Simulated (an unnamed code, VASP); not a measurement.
**Cross-check of AlN between VASP and the unnamed code**

One calculation is typed for both programs; each brings its own data sets and cutoff. How far apart do they land?

Program: the unnamed code. Level of theory: plane waves, with VASP 6.6.1 beside it; band structure at LDA, band structure at PBE and dielectric response at PBE. Results are calculated unless marked as measured.

### 1. The starting structure

It takes space group P6_3mc (No. 186, hexagonal). The conventional cell has a = 3.110 Å, b = 3.110 Å, c = 4.980 Å, α = 90.00°, β = 90.00°, γ = 120.00°. Nearest to Al lie 4 N at 1.89 to 1.90 Å. Nearest to N lie 4 Al at 1.89 to 1.90 Å. Farther neighbours and most contacts between anions are not listed.

### 2. VASP: band structure, LDA

Levels along a path test the potential and the projectors away from the mesh points.

Lines of VASP's logs that name or quote its potential files are left out.

File INCAR:

```
SYSTEM = AlN
PREC = Accurate
ENCUT = 520
EDIFF = 1E-06
NELM = 100
ISMEAR = 0
SIGMA = 0.02
LREAL = .FALSE.
ALGO = Normal
GGA = CA
NBANDS = 22
LORBIT = 11
LWAVE = .FALSE.
LCHARG = .FALSE.
KPAR = 8
```

File POSCAR:

```
AlN
1.0
    3.1100000000      0.0000000000      0.0000000000
   -1.5550000000      2.6933390058      0.0000000000
    0.0000000000      0.0000000000      4.9800000000
Al N
2 2
Direct
    0.6666666667      0.3333333333      0.0000000000
    0.3333333333      0.6666666667      0.5000000000
    0.6666666667      0.3333333333      0.3820000000
    0.3333333333      0.6666666667      0.8820000000
```

File KPOINTS:

```
Automatic mesh
0
Gamma
5 5 3
0 0 0
```

File KPOINTS_OPT:

```
Line mode
16
Line-mode
Reciprocal
  0.00000000   0.00000000   0.00000000 GAMMA
  0.50000000   0.00000000   0.00000000 M

  0.50000000   0.00000000   0.00000000 M
  0.33333333   0.33333333   0.00000000 K

  0.33333333   0.33333333   0.00000000 K
  0.00000000   0.00000000   0.00000000 GAMMA

  0.00000000   0.00000000   0.00000000 GAMMA
  0.00000000   0.00000000   0.50000000 A

  0.00000000   0.00000000   0.50000000 A
  0.50000000   0.00000000   0.50000000 L

  0.50000000   0.00000000   0.50000000 L
  0.33333333   0.33333333   0.50000000 H

  0.33333333   0.33333333   0.50000000 H
  0.00000000   0.00000000   0.50000000 A

  0.50000000   0.00000000   0.50000000 L
  0.50000000   0.00000000   0.00000000 M

  0.33333333   0.33333333   0.00000000 K
  0.33333333   0.33333333   0.50000000 H
```

PAW data sets: Al and N (PBE family, release 64).

Started as:

```console
mpirun -np 8 vasp_std
```

Numbers of over 12 decimals in the logs are rounded to 6 here.

Log:

```text
[banner, memory and clock lines left out]
running    8 mpi-ranks, on    1 nodes
 distrk:  each k-point on    1 cores,    8 groups
 distr:  one band on    1 cores,    1 groups

 POSCAR found type information on POSCAR AlN
 POSCAR found :  2 types and       4 ions
|                                                                             |
|           W    W    AA    RRRRR   N    N  II  N    N   GGGG   !!!           |
|           W    W   A  A   R    R  NN   N  II  NN   N  G    G  !!!           |
|           W    W  A    A  R    R  N N  N  II  N N  N  G       !!!           |
|           W WW W  AAAAAA  RRRRR   N  N N  II  N  N N  G  GGG   !            |
|           WW  WW  A    A  R   R   N   NN  II  N   NN  G    G                |
|           W    W  A    A  R    R  N    N  II  N    N   GGGG   !!!           |
|                                                                             |
|     For optimal performance we recommend to set                             |
|       NCORE = 2 up to number-of-cores-per-socket                            |
|     NCORE specifies how many cores store one orbital (NPAR=cpu/NCORE).      |
|     This setting can greatly improve the performance of VASP for DFT.       |
|     The default, NCORE=1 might be grossly inefficient on modern             |
|     multi-core architectures or massively parallel machines. Do your        |
|     Unfortunately you need to use the default for GW and RPA                |
|     calculations (for HF NCORE is supported but not extensively tested      |
|     yet).                                                                   |
|                                                                             |

|                                                                             |
|               ----> ADVICE to this user running VASP <----                  |
|                                                                             |
|     You enforced a specific xc type in the INCAR file but a different       |
|     [... a line on the potential file left out ...]
|     I HOPE YOU KNOW WHAT YOU ARE DOING!                                     |
|                                                                             |

 LDA part: xc-table for (Slater(with rela. corr.)+CA(PZ))
 , standard interpolation
 POSCAR, INCAR and KPOINTS ok, starting setup
 FFT: planning ... GRIDC
 FFT: planning ... GRID_SOFT
 FFT: planning ... GRID
 WAVECAR not read
 entering main loop
       N       E                     dE             d eps       ncg     rms          rms(c)
DAV:   1     0.394738776013E+02    0.39474E+02   -0.67643E+03   440   0.648E+02
DAV:   2    -0.342258310489E+02   -0.73700E+02   -0.68936E+02   530   0.163E+02
DAV:   3    -0.374780875080E+02   -0.32523E+01   -0.32324E+01   560   0.319E+01
DAV:   4    -0.374975390865E+02   -0.19452E-01   -0.19450E-01   506   0.272E+00
DAV:   5    -0.374977939514E+02   -0.25486E-03   -0.25486E-03   548   0.318E-01    0.117E+01
DAV:   6    -0.328918150368E+02    0.46060E+01   -0.67214E+00   524   0.167E+01    0.375E+00
DAV:   7    -0.328553045987E+02    0.36510E-01   -0.59996E-01   530   0.435E+00    0.285E+00
DAV:   8    -0.328024167268E+02    0.52888E-01   -0.10950E-01   500   0.203E+00    0.960E-01
DAV:   9    -0.327948118799E+02    0.76048E-02   -0.12914E-02   518   0.744E-01    0.292E-01
DAV:  10    -0.327949701092E+02   -0.15823E-03   -0.14905E-03   476   0.218E-01    0.114E-01
DAV:  11    -0.327949389298E+02    0.31179E-04   -0.22756E-05   554   0.289E-02    0.371E-02
DAV:  12    -0.327949370642E+02    0.18656E-05   -0.26564E-06   488   0.100E-02    0.688E-03
DAV:  13    -0.327949369239E+02    0.14023E-06   -0.55818E-07   262   0.442E-03
   1 F= -.32794937E+02 E0= -.32794937E+02  d E =-.140135E-14
 Start KPOINTS_OPT (optional k-point list driver)
k-point batch [1-10\144]
       N       E                     dE             ncg
DAV:   1     0.870686447604E+03   -0.10219E+04      440
DAV:   2     0.210219780715E+03   -0.66047E+03      550
DAV:   3     0.178306666585E+03   -0.31913E+02      538
DAV:   4     0.178118871685E+03   -0.18779E+00      512
DAV:   5     0.178116352849E+03   -0.25188E-02      530
DAV:   6     0.178116303039E+03   -0.49810E-04      506
DAV:   7     0.178116301980E+03   -0.10593E-05      482
DAV:   8     0.178116301899E+03   -0.81471E-07      362
[...]
k-point batch [141-144\144]
       N       E                     dE             ncg
DAV:   1     0.463675673396E+04   -0.25745E+04      176
DAV:   2     0.440229627029E+04   -0.23446E+03      226
DAV:   3     0.439343322245E+04   -0.88630E+01      218
DAV:   4     0.439337580609E+04   -0.57416E-01      200
DAV:   5     0.439337493543E+04   -0.87066E-03      218
DAV:   6     0.439337491765E+04   -0.17782E-04      200
DAV:   7     0.439337491724E+04   -0.40931E-06      212
```

From OUTCAR (step 2):

```text
ion  position               nearest neighbor table
   1  0.667  0.333  0.000-   4 1.89   4 1.89   4 1.89   3 1.90   2 3.07   2 3.07   2 3.07   2 3.07
                             2 3.07   2 3.07
   2  0.333  0.667  0.500-   3 1.89   3 1.89   3 1.89   4 1.90   1 3.07   1 3.07   1 3.07   1 3.07
                             1 3.07   1 3.07
   3  0.667  0.333  0.382-   2 1.89   2 1.89   2 1.89   1 1.90
   4  0.333  0.667  0.882-   1 1.89   1 1.89   1 1.89   2 1.90

  LATTYP: Found a hexagonal cell.
 ALAT       =     3.1100000000
 C/A-ratio  =     1.6012861736

 Subroutine GETGRP returns: Found 12 space group operations
 (whereof  6 operations were pure point group operations)

The static configuration has the point symmetry C_3v.
 The point group associated with its full space group is C_6v.

 Found     10 irreducible k-points:

   k-points           NKPTS =     10   k-points in BZ     NKDIM =     10   number of bands    NBANDS=     22

   dimension x,y,z NGX =    24 NGY =   24 NGZ =   40
   dimension x,y,z NGXF=    48 NGYF=   48 NGZF=   80

   ENCUT  =  520.0 eV  38.22 Ry    6.18 a.u.   5.78  5.78  9.26*2*pi/ulx,y,z

   NELECT =      16.0000    total number of electrons

 k-points in reciprocal lattice and weights: Automatic mesh
   0.00000000  0.00000000  0.00000000       0.013
   0.20000000 -0.00000000  0.00000000       0.080
   0.40000000 -0.00000000  0.00000000       0.080
   0.20000000  0.20000000  0.00000000       0.080
   0.40000000  0.20000000  0.00000000       0.080
   0.00000000  0.00000000  0.33333333       0.027
   0.20000000 -0.00000000  0.33333333       0.160
   0.40000000 -0.00000000  0.33333333       0.160
   0.20000000  0.20000000  0.33333333       0.160
   0.40000000  0.20000000  0.33333333       0.160

 average (electrostatic) potential at core
       1 -71.1580       2 -71.1580       3 -59.8955       4 -59.8955

 E-fermi :   6.0079

 k-point     1 :       0.0000    0.0000    0.0000
  band No.  band energies     occupation
    ...
      4       5.0302      2.00000
      5       5.0302      2.00000
      6       5.6864      2.00000
      7       5.6864      2.00000
      8       5.9071      2.00000
      9      10.1391      0.00000
     10      12.4650      0.00000
     11      16.3830      0.00000
     12      16.8742      0.00000
     13      16.8742      0.00000
    ...

 k-point     2 :       0.2000   -0.0000    0.0000
  band No.  band energies     occupation
    ...
      4       3.1245      2.00000
      5       4.0153      2.00000
      6       4.5037      2.00000
      7       5.5609      2.00000
      8       5.6424      2.00000
      9      11.6955      0.00000
     10      13.5992      0.00000
     11      14.4621      0.00000
     12      15.5045      0.00000
     13      17.7449      0.00000
    ...

 k-point     3 :       0.4000   -0.0000    0.0000
  band No.  band energies     occupation
    ...
      4       1.9471      2.00000
      5       2.0657      2.00000
      6       3.8791      2.00000
      7       4.5689      2.00000
      8       5.2560      2.00000
      9      11.7572      0.00000
     10      11.9156      0.00000
     11      13.9223      0.00000
     12      16.0346      0.00000
     13      16.8296      0.00000
    ...

  Total       -0.8106560     -0.8106560     -0.8307775      0.0000000     -0.0000000     -0.0000000
  in kB      -31.1362604    -31.1362604    -31.9091009      0.0000000     -0.0000000     -0.0000000
  external PRESSURE =     -31.3938739 kB  Pullay stress =       0.0000000 kB

  energy-cutoff  :      520.00
  volume of cell :       41.71
      direct lattice vectors                 reciprocal lattice vectors
     3.110000000  0.000000000  0.000000000     0.321543408  0.185643173  0.000000000
    -1.555000000  2.693339006  0.000000000     0.000000000  0.371286347  0.000000000
     0.000000000  0.000000000  4.980000000     0.000000000  0.000000000  0.200803213

 POSITION                                       TOTAL-FORCE (eV/Angst)
 -----------------------------------------------------------------------------------
      1.55500      0.89778      0.00000        -0.000000     -0.000000      0.011347
     -0.00000      1.79556      2.49000        -0.000000      0.000000      0.011347
      1.55500      0.89778      1.90236        -0.000000      0.000000     -0.011347
     -0.00000      1.79556      4.39236         0.000000     -0.000000     -0.011347
 -----------------------------------------------------------------------------------
    total drift:                                0.000000      0.000000      0.000541

  FREE ENERGIE OF THE ION-ELECTRON SYSTEM (eV)
  ---------------------------------------------------
  free  energy   TOTEN  =       -32.7949369239 eV

  energy  without entropy=      -32.7949369239  energy(sigma->0) =      -32.79493692

 total charge
# of ion       s       p       d       tot
------------------------------------------
    1        0.364   0.443   0.000   0.807
    2        0.364   0.443   0.000   0.807
    3        1.206   2.634   0.000   3.841
    4        1.206   2.634   0.000   3.841
--------------------------------------------------
tot          3.140   6.155   0.000   9.295

[... 3 further parts left out ...]
```

The PAW data sets were made with PBE, though LDA sets exist; this is a small mismatch. At this level the cell is under a tension of 3.1 GPa, so at these settings it is away from equilibrium.

### 3. The unnamed code: band structure, LDA

The unnamed code runs on its default PAW (the set named soft_2) files.

The same cell, functional (in two slightly different forms), mesh and smearing now go to the unnamed code, which takes its cutoff from its data sets.

File input.yaml:

```yaml
crystal:
  lattice:
    - [3.11, 0.0, 0.0]
    - [-1.555, 2.6933390058, 0.0]
    - [0.0, 0.0, 4.98]
  atoms:
    - { symbol: Al, position: [0.6666666667, 0.3333333333, 0.0] }
    - { symbol: Al, position: [0.3333333333, 0.6666666667, 0.5] }
    - { symbol: "N", position: [0.6666666667, 0.3333333333, 0.382] }
    - { symbol: "N", position: [0.3333333333, 0.6666666667, 0.882] }
hamiltonian:
  xc: lda
  pseudopotentials: { kind: paw }
kpoints:
  mp_grid: { grid: [5, 5, 3] }
  band_path:
    path:
      - [0.0, 0.0, 0.0]
      - [0.13333, 0.0, 0.0]
      - [0.3, 0.0, 0.0]
      - [0.46667, 0.0, 0.0]
      - [0.46667, 0.06667, 0.0]
      - [0.41111, 0.17778, 0.0]
      - [0.35556, 0.28889, 0.0]
      - [0.28889, 0.28889, 0.0]
      - [0.17778, 0.17778, 0.0]
      - [0.06667, 0.06667, 0.0]
      - [0.0, 0.0, 0.03333]
      - [0.0, 0.0, 0.2]
      - [0.0, 0.0, 0.36667]
      - [0.0, 0.0, 0.5]
      - [0.16667, 0.0, 0.5]
      - [0.3, 0.0, 0.5]
      - [0.46667, 0.0, 0.5]
      - [0.46667, 0.06667, 0.5]
      - [0.41111, 0.17778, 0.5]
      - [0.35556, 0.28889, 0.5]
      - [0.28889, 0.28889, 0.5]
      - [0.17778, 0.17778, 0.5]
      - [0.06667, 0.06667, 0.5]
      - [0.5, 0.0, 0.46667]
      - [0.5, 0.0, 0.3]
      - [0.5, 0.0, 0.13333]
      - [0.33333, 0.33333, 0.0]
      - [0.33333, 0.33333, 0.16667]
      - [0.33333, 0.33333, 0.33333]
      - [0.33333, 0.33333, 0.5]
    npoints: 1
scf:
  occupations: { method: gaussian, width: 0.02 }
  n_extra_bands: 8
output:
  forces: true
  stress: true
  eigenvalues: true
```

Started as:

```console
dft run input.yaml --threads 2 --pin off --max-ram 4608MiB --backend cpu --events-out ev --progress --plain --runs-dir out
```

Log:

```text
scf.n_extra_bands = 8 over 8 filled bands (N_el = 16.0): the run solves 16 bands
Engine: dft, aarch64-unknown-linux-gnu
Pseudopotentials: kind: paw
Pseudopotential: Al, paw, valence charge 3, recommended cutoff 420 eV (normal), Al.paw
Pseudopotential: N, paw, valence charge 5, recommended cutoff 420 eV (normal), N.paw
Functional definition: SPW92
  exchange = slater_x
  correlation = pw_c
Crystal: 4 atoms, lattice volume = 41.714 Å³
Basis set: ecut = 420 eV, 809 PW (Γ)
Bands: 16, of which v1, the nominal top of the filled ones, is band 8 counted from 1 (7 counted from 0)
Symmetry: 12 space group operations
Space group: P63mc (ITA 186), of the structure as read, at distance tolerance 3.5e-5 Å
k-points: 10 of 75 (time reversal used)
Non-local potential: Al, projectors of the file, l = 0: 2, l = 1: 2, l = 2: 1
Non-local potential: N, projectors of the file, l = 0: 2, l = 1: 2, l = 2: 1
PAW form: soft (Blöchl's): semilocal exchange-correlation on the pseudo side does not see the compensation charge
PAW frozen core: Al, regenerated for the run's functional, and the local potential with it (the file was generated under x = pbe(κ = 0.804, μ = 0.219515), c = pbe(β = 0.066725))
PAW frozen core: N, regenerated for the run's functional, and the local potential with it (the file was generated under x = pbe(κ = 0.804, μ = 0.219515), c = pbe(β = 0.066725))
PAW one-centre angular grid: Al, 110 points (default); XC on 64 Gauss nodes
PAW one-centre angular grid: N, 110 points (default); XC on 64 Gauss nodes
Initial density: superposition of atomic densities (neutral atoms: chi_scale 0, normalization atom), corrected by the library's trained network
Initial wavefunctions: pseudopotential atomic-orbital guess
Functional: x = slater, c = lda
SCF iter   1: F=—  HF=-1779.706053 eV  |F-HF|=—  |Δ(HF+E_count)|=         —  Δρ=9.05e-3  dr2=3.92e-2  ethr=1.77e-3  ⟨swp⟩=6.1  Hψ=982  notcnv=0
preconditioner: auto → none  [insulator: Δε(μ)=4.152 eV  Ē_g=15.126 eV  σ=0.020 eV  W_gap=1.00  n_scr=2 (ndim 8)  ℏωp=23.0 eV  f_vac=0.000  D(μ)=0.00/eV (n_scr^D=0)  ε∞_Penn≈3.3]
SCF iter   2: F=—  HF=-1779.695197 eV  |F-HF|=—  |Δ(HF+E_count)|=   1.09e-2  Δρ=3.10e-3  dr2=4.09e-3  ethr=2.45e-4  ⟨swp⟩=2.0  Hψ=282  notcnv=0  defer=18
SCF iter   3: F=—  HF=-1779.693906 eV  |F-HF|=—  |Δ(HF+E_count)|=   1.29e-3  Δρ=5.05e-4  dr2=4.13e-5  ethr=2.56e-5  ⟨swp⟩=2.5  Hψ=249  notcnv=0  defer=22
SCF iter   4: F=—  HF=-1779.693887 eV  |F-HF|=—  |Δ(HF+E_count)|=   1.88e-5  Δρ=3.49e-5  dr2=3.20e-7  ethr=2.58e-7  ⟨swp⟩=2.4  Hψ=223  notcnv=0  defer=22
iter 5 did not close the SCF: its close was put off for the readings that it lacked (scf_convergence_deferred on its scf_iter line)
SCF iter   5: F=-1779.693887 eV  HF=-1779.693887 eV  |F-HF|=3.80e-10  |Δ(HF+E_count)|=   9.48e-8  Δρ=3.57e-6  dr2=1.93e-9  ethr=2.00e-9  ⟨swp⟩=2.2  Hψ=200  notcnv=0  defer=22
SCF iter   6: F=-1779.693887 eV  HF=-1779.693887 eV  |F-HF|=0.00e0  |Δ(HF+E_count)|=  2.96e-10  Δρ=2.07e-7  dr2=1.01e-11  ethr=1.21e-11  ⟨swp⟩=5.3  Hψ=716  notcnv=0
SCF 1 converged in 6 iterations: F = -1779.693887 eV  dr2 = 1.01e-11
  greatest PAW one-centre occupation: 0.780 electrons in one spin orbital (limit 2), on the N atom at site 3 (counted from 0), in its partial waves of l = 0
NSCF: frozen V_eff on 30 k-points
SCF converged after 6 iterations
Free energy (F): -1779.693887 eV
Harris-Foulkes:  -1779.693887 eV  (|F-HF|=0.00e0)
Internal energy: -1779.693887 eV  (E = F + TS)
E sigma→0 (E₀):  -1779.693887 eV
Fermi energy:    8.992355 eV
--- Per-component energies (eV) ---
  E_band       = 26.602522
  E_kinetic    = 317.709395
  E_local      = -449.164848  (includes V_loc(G=0)·N_el)
  E_nonlocal   = 114.818396
  E_hartree    = 153.775480
  E_xc         = -201.110858
  E_vxc        = -215.079697  (∫ρ·V_xc dr)
  E_paw        = -1123.901354  (= ΣΔE_a)
  E_vpaw       = -49.231850  (= ΣTr[D̂ρ^β])
  E_aug_tail   = 0.000181  (compensation charges beyond the density's cutoff)
  E_ewald      = -592.091798
  E_core_change = 0.271521  (= ΣΔE_core)
  E_smearing   = -0.000000  (= −TS)
  E_closure    = -0.000000  (closes the sum)
  Σ components = -1779.693887   (vs F -1779.693887, Δ=0.00e0)
--- Forces (eV/Å), atoms counted from 1 ---
  atom   1  Al    -0.00000000    -0.00000000     0.01232798
  atom   2  Al    -0.00000000    -0.00000000     0.01232798
  atom   3  N      0.00000000    -0.00000000    -0.01232842
  atom   4  N      0.00000000     0.00000000    -0.01232842
  max |Σ_I F_I| component: 8.82e-7 eV/Å
--- Stress (GPa, compression-positive) ---
       -4.292822       0.000000       0.000000
        0.000000      -4.292822       0.000000
        0.000000       0.000000      -4.296671
  P = ⅓ Tr σ = -4.2941 GPa (-42.941 kbar)
--- Band table (eV; the first three rows and the last of 10) ---
  k-point 0: bands = [... 4 lower, 6.0041, 6.6574, 6.6574, 6.8786, 11.1061, 13.4338, 17.3615, 17.8397, ... 4 higher]
  k-point 1: bands = [... 4 lower, 6.1602, 6.1602, 6.4864, 6.4864, 12.5214, 13.5897, 16.8907, 17.8414, ... 4 higher]
  k-point 2: bands = [... 4 lower, 4.9878, 5.4805, 6.5332, 6.6153, 12.6702, 14.5674, 15.4311, 16.4769, ... 4 higher]
  k-point 9: bands = [... 4 lower, 3.3892, 4.3042, 5.3894, 5.9600, 12.6782, 13.9149, 15.5578, 15.7608, ... 4 higher]
```

The job ended after 1.6 s (2 threads of Arm Neoverse N1, shared host; peak memory 0.26 GiB).

### 4. Side by side

Known differences besides the potentials themselves: the two LDA forms differ slightly; the cutoff is 420 eV in the unnamed code and 520 eV in VASP; the unnamed code makes its cores anew for this functional, VASP keeps those of its PBE data sets; VASP's log shows a relativistic correction to its local exchange, the unnamed code's none. Total energies have different zeros and are not compared.

Compared:

| quantity | unnamed code | VASP | difference |
| --- | --- | --- | --- |
| pressure (GPa) | -4.29 | -3.14 | -1.15 |
| pressure without the unnamed code's Pulay correction (GPa) | -4.96 | -3.14 | -1.82 |
| gap over the path points (eV) | 4.228 | 4.232 | -0.004 |

Levels at points of the path, from each program's valence-band top (eV; 4 filled, then empty):

| k (reciprocal lattice) | unnamed code | VASP |
| --- | --- | --- |
| 0.000 0.000 0.000 | -0.87 -0.22 -0.22 0.00 4.23 6.55 10.48 | -0.88 -0.22 -0.22 0.00 4.23 6.56 10.48 |
| 0.133 0.000 0.000 | -1.15 -1.13 -0.27 -0.11 5.12 7.35 9.53 | -1.15 -1.13 -0.27 -0.11 5.13 7.36 9.54 |
| 0.300 0.000 0.000 | -3.02 -1.76 -0.69 -0.51 6.21 6.94 7.81 | -3.02 -1.77 -0.69 -0.51 6.20 6.94 7.81 |
| 0.467 0.000 0.000 | -3.45 -2.10 -1.73 -0.70 5.69 5.72 8.08 | -3.46 -2.11 -1.74 -0.70 5.68 5.72 8.08 |
| 0.467 0.067 0.000 | -3.33 -2.30 -1.81 -0.87 5.65 5.93 8.20 | -3.35 -2.31 -1.82 -0.87 5.65 5.92 8.20 |
| 0.411 0.178 0.000 | -3.13 -3.08 -1.91 -1.64 5.34 7.13 8.82 | -3.15 -3.09 -1.92 -1.64 5.33 7.13 8.82 |
| 0.356 0.289 0.000 | -3.78 -2.63 -2.40 -2.20 4.96 8.13 9.40 | -3.79 -2.64 -2.41 -2.21 4.94 8.14 9.40 |
| 0.289 0.289 0.000 | -3.42 -2.97 -2.24 -1.91 5.11 8.02 9.22 | -3.42 -2.98 -2.25 -1.92 5.09 8.02 9.22 |
| 0.178 0.178 0.000 | -3.58 -1.86 -1.02 -0.69 6.95 7.07 8.36 | -3.59 -1.86 -1.03 -0.70 6.94 7.06 8.37 |
| 0.067 0.067 0.000 | -1.27 -0.78 -0.29 -0.08 4.95 7.21 9.80 | -1.28 -0.78 -0.29 -0.08 4.95 7.21 9.80 |

Among the levels compared at these points, filled levels agree within 20 meV and empty ones within 18 meV. The unnamed code's pressure holds a Pulay correction of 0.66 GPa; VASP's holds none.

(Part 1 of 2 ends here.)

[Lines on the potential files, build, host, timing and source positions are cut from VASP's logs without a mark.]

[Logs are printed without paths, hosts, clocks, repeated set-up lines and the standing remarks that a program may print on its own settings, such as how far it seeks lower states.]

[Hosts, paths, dates, database ids (printed as entryN), source tags and the programs' standing remarks are cut or masked in the printed files.]

[VASP's PBE data sets in a run with another functional are called a small mismatch above; for pressures it isn't always small: they can move by 1 GPa and more.]
